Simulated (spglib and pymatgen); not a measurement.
## NaHfScO4: a form to analyse

```cif
data_Hf4Na4O16Sc4
_chemical_formula_sum 'Na4 Hf4 Sc4 O16'
_space_group_name_H-M_alt 'Pmc21'
_space_group_IT_number 26
_space_group_name_Hall 'P 2c -2'
_cell_length_a 3.18674
_cell_length_b 11.30930
_cell_length_c 9.59571
_cell_angle_alpha 90.000
_cell_angle_beta 90.000
_cell_angle_gamma 90.000
loop_
_atom_site_label
_atom_site_type_symbol
_atom_site_symmetry_multiplicity
_atom_site_Wyckoff_symbol
_atom_site_fract_x
_atom_site_fract_y
_atom_site_fract_z
_atom_site_occupancy
Na1 Na 2 b 0.50000 0.09990 0.25560 1
Na2 Na 2 a 0.00000 0.59930 0.24340 1
Hf1 Hf 2 a 0.00000 0.36140 0.06670 1
Hf2 Hf 2 a 0.00000 0.14470 0.57980 1
Sc1 Sc 2 b 0.50000 0.13780 0.93150 1
Sc2 Sc 2 b 0.50000 0.35690 0.42080 1
O1 O 2 b 0.50000 0.40270 0.20340 1
O2 O 2 a 0.00000 0.09720 0.79020 1
O3 O 2 b 0.50000 0.73520 0.11770 1
O4 O 2 a 0.00000 0.23250 0.38750 1
O5 O 2 b 0.50000 0.67380 0.42730 1
O6 O 2 a 0.00000 0.17850 0.07360 1
O7 O 2 b 0.50000 0.03560 0.52160 1
O8 O 2 a 0.00000 0.46890 0.48090 1
```

Q: Treat the ions as point charges Na +1, Hf +4, Sc +3, O -2: what are the Madelung potentials and the lattice sum per formula unit?

A: Ewald energy -230.67 eV per NaHfScO4 (-22256 kJ/mol). Potentials: Na (2b) -13.60 V, Na (2a) -13.28 V, Hf (2a at 0.000, 0.361, 0.067) -39.99 V, Hf (2a at 0.000, 0.145, 0.580) -40.00 V, Sc (2b at 0.500, 0.138, 0.931) -32.81 V, Sc (2b at 0.500, 0.357, 0.421) -32.81 V, O (2b at 0.500, 0.403, 0.203) 24.49 V, O (2a at 0.000, 0.097, 0.790) 23.20 V, O (2b at 0.500, 0.735, 0.118) 24.17 V, O (2a at 0.000, 0.233, 0.387) 23.04 V, O (2b at 0.500, 0.674, 0.427) 24.12 V, O (2a at 0.000, 0.178, 0.074) 22.97 V, O (2b at 0.500, 0.036, 0.522) 24.42 V, O (2a at 0.000, 0.469, 0.481) 23.07 V (zero of potential: the cell average). This is the point-charge term alone, without repulsion, polarisation or covalency.

Coordinates from mp-1220764 of the Materials Project (computed, not measured). (spglib and pymatgen; tolerance 0.01 Å.)
